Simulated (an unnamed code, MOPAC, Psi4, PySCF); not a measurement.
Molecule: Be3 (charge 0, singlet). SMILES: [Be]1[Be][Be]1
Geometry: optimised at B3LYP-D3(BJ)/def2-TZVP (unnamed code).

Wanted: vertical ionisation energy to the doublet, in eV. Conventions: each state is the SCF solution reached for its charge and spin; no dispersion term unless named; UHF or UKS for open shells; non-relativistic; no spin-orbit coupling; 6-31G* and kin with 6d, 5d where marked. First-principles rows: single points at B3LYP-D3(BJ) geometries (unnamed code). Semi-empirical rows: differences of heats of formation at the shared geometry for vertical values.

```
level               program  vertical ionisation energy to the doublet (eV)
------------------  -------  ----------------------------------------------
PM3                   MOPAC                                            6.21
B3LYP/STO-3G        unnamed                                            6.19
B3LYP/3-21G         unnamed                                            7.43
B3LYP/6-31G*        unnamed                                            7.28
M06-2X/6-31G* (5d)    PySCF                                            7.16
wB97X-D/6-31G*         Psi4                                            7.09
PBE/def2-TZVPD      unnamed                                            7.40
B3LYP/def2-TZVPD    unnamed                                            7.38
wB97M-V/def2-TZVPD  unnamed                                            7.33
```

No value to compare with is used here. The 6 habitual levels span 6.19 (B3LYP/STO-3G) to 7.43 eV (B3LYP/3-21G); B3LYP/def2-TZVPD gives 7.38.

The levels are drawn from those run, B3LYP/6-31G* more often than the rest, none by its result; left out are runs that failed, that the program found above a lower state of the same kind, or whose <S^2> lies over 0.5 above the pure value.
